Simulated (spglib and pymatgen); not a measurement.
Space group P2₁3 (No. 198); a = 6.720 Å, b = 6.720 Å, c = 6.720 Å, α = 90.00°, β = 90.00°, γ = 90.00°

| atom | site | symmetry | x | y | z |
|---|---|---|---|---|---|
| Ba | 4a | .3. | 0.1349 | 0.1349 | 0.1349 |
| Si | 4a | .3. | 0.8449 | 0.8449 | 0.8449 |
| Pd | 4a | .3. | 0.4054 | 0.4054 | 0.4054 |

Problem. Expand the sites to the full conventional cell.

Solution. 12 atoms, in fractional coordinates:

```json
[
 {"atom": "Ba", "x": "0.1349", "y": "0.1349", "z": "0.1349"},
 {"atom": "Ba", "x": "0.3651", "y": "0.8651", "z": "0.6349"},
 {"atom": "Ba", "x": "0.6349", "y": "0.3651", "z": "0.8651"},
 {"atom": "Ba", "x": "0.8651", "y": "0.6349", "z": "0.3651"},
 {"atom": "Si", "x": "0.1551", "y": "0.3449", "z": "0.6551"},
 {"atom": "Si", "x": "0.3449", "y": "0.6551", "z": "0.1551"},
 {"atom": "Si", "x": "0.6551", "y": "0.1551", "z": "0.3449"},
 {"atom": "Si", "x": "0.8449", "y": "0.8449", "z": "0.8449"},
 {"atom": "Pd", "x": "0.0946", "y": "0.5946", "z": "0.9054"},
 {"atom": "Pd", "x": "0.4054", "y": "0.4054", "z": "0.4054"},
 {"atom": "Pd", "x": "0.5946", "y": "0.9054", "z": "0.0946"},
 {"atom": "Pd", "x": "0.9054", "y": "0.0946", "z": "0.5946"}
]
```

Coordinates from mp-1102609 of the Materials Project (computed, not measured). Worked out with spglib and pymatgen to 0.01 Å.
